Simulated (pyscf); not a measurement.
A first-order saddle from PySCF, ωB97X-D3(BJ)/def2-SVP:

```xyz
9

F      0.8889    -0.6045     1.6707
C      0.3559     0.2726     0.7860
F      1.1302     0.3015    -0.3108
C     -1.0320    -0.1930     0.4006
F     -1.6270     1.0202    -0.6219
F     -1.8656    -0.2299     1.4174
F     -1.0677    -1.3048    -0.2930
H      0.3114     1.2728     1.2480
H     -2.1212     1.8641    -1.3801
```
Charge 0, spin multiplicity 2.

Surface: doublet, charge 0. Lowest wavenumbers (cm⁻¹): 1987i, 61, 154, 228, 250.

Q: Name the species on either side of this saddle.

A: F–CH(F)–C(F)(F)–F + H atom (H•) ⇌ F–C•(F)–CH(F)–F + hydrogen fluoride (HF), an atom transfer read from left to right: C–F broken and F–H formed. At ωB97M-D3(BJ)/def2-TZVP it lies +38.5 kcal/mol from the left side and +48.9 kcal/mol from the right (each side as separated species at their lowest minima found). F–C•(F)–CH(F)–F lies 7.2 kcal/mol over its isomer F–CH•–C(F)(F)–F, and others may lie lower still (electronic energy, ωB97M-D3(BJ)). One saddle was located; it need not be the lowest between these sides. The angle at the transferred F is 177°.
